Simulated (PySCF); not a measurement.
C3H6O2Si, SMILES C[C@H]1O[SiH2]C1=O.

Geometry optimised at B3LYP-D3(BJ)/def2-SVP. The structure was generated by enumeration; whether it is a known compound was not checked.

These are B3LYP-D3(BJ)/def2-SVP in PySCF values and carry that method's errors.

Frequencies are harmonic and unscaled.

```
mode  ν (cm⁻¹)  IR (km/mol)  Raman (Å⁴/amu)  depolarisation  moving atoms (share of kinetic energy)
----  --------  -----------  --------------  --------------  --------------------------------------
1           91          5.4             1.1            0.71         O 43 %, H 22 %, C 19 %, Si 15 %
2          204          3.0             1.9            0.69                  C 41 %, O 34 %, H 25 %
3          218          0.5             0.2            0.75                                  H 95 %
4          319          8.7             8.1            0.61         H 38 %, O 27 %, C 25 %, Si 10 %
5          373          6.4            11.8            0.45         H 30 %, O 27 %, Si 24 %, C 19 %
6          397          0.3             3.7            0.60          H 40 %, C 34 %, O 16 %, Si 9 %
7          539          1.5            14.3            0.25         C 39 %, Si 24 %, H 23 %, O 14 %
8          607         13.5             6.3            0.12                  O 49 %, C 32 %, H 14 %
9          651         18.0            12.1            0.69                          H 81 %, C 10 %
10         692         26.6             3.5            0.54           C 51 %, H 32 %, Si 8 %, O 8 %
11         771         58.3             8.3            0.72         H 64 %, C 15 %, Si 11 %, O 10 %
12         827         54.0            13.8            0.16                 O 61 %, Si 21 %, H 13 %
13         881         45.0             2.6            0.45                   C 45 %, H 41 %, O 9 %
14         928        187.6             4.9            0.69                  C 46 %, O 30 %, H 22 %
15         984        115.1            11.2            0.75                                  H 92 %
16        1022          4.5             4.1            0.73                          H 66 %, C 33 %
17        1098         59.8             1.4            0.73                  C 49 %, H 36 %, O 14 %
18        1124          6.2             3.1            0.37                          C 63 %, H 35 %
19        1258          1.8             6.3            0.56                          H 62 %, C 35 %
20        1335          7.8             4.4            0.61                          H 76 %, C 22 %
21        1383          9.6             2.6            0.75                          H 77 %, C 23 %
22        1453          7.4            14.8            0.73                                  H 95 %
23        1466          3.8            13.8            0.75                                  H 96 %
24        1885        251.9            31.6            0.48                          C 61 %, O 38 %
25        2221        111.0           235.9            0.09                                  H 98 %
26        2229        135.1           114.0            0.75                                  H 95 %
27        3014         27.8           128.5            0.30                                  H 92 %
28        3036         11.0           140.4            0.01                                  H 97 %
29        3125         14.0            61.9            0.61                          H 90 %, C 10 %
30        3134          7.2            89.0            0.74                          H 90 %, C 10 %
```
